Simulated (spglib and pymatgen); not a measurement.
Space group Fm-3m (No. 225); a = b = c = 9.2759 Å, α = β = γ = 90.00°

| atom | site | symmetry | x | y | z |
|---|---|---|---|---|---|
| K | 4b | m-3m | 0.5000 | 0.5000 | 0.5000 |
| Rb | 8c | -43m | 0.2500 | 0.2500 | 0.2500 |
| Mo | 4a | m-3m | 0.0000 | 0.0000 | 0.0000 |
| F | 24e | 4m.m | 0.0000 | 0.0000 | 0.2263 |

### Question
Decompose the zone-centre vibrations into irreducible representations and say which are IR or Raman active.

### Answer
Point group m-3m, 10 atoms in the primitive cell, 30 modes. Γ = A1g + Eg + T1g + 2T2g + 5T1u + T2u. Acoustic: T1u. IR active: 4T1u. Raman active: A1g + Eg + 2T2g. Silent: T1g + T2u. (Labels as in phonopy's character tables, standard setting.)

Structure: Materials Project mp-554168, relaxed with DFT. Analysis: spglib and pymatgen, 0.01 Å.
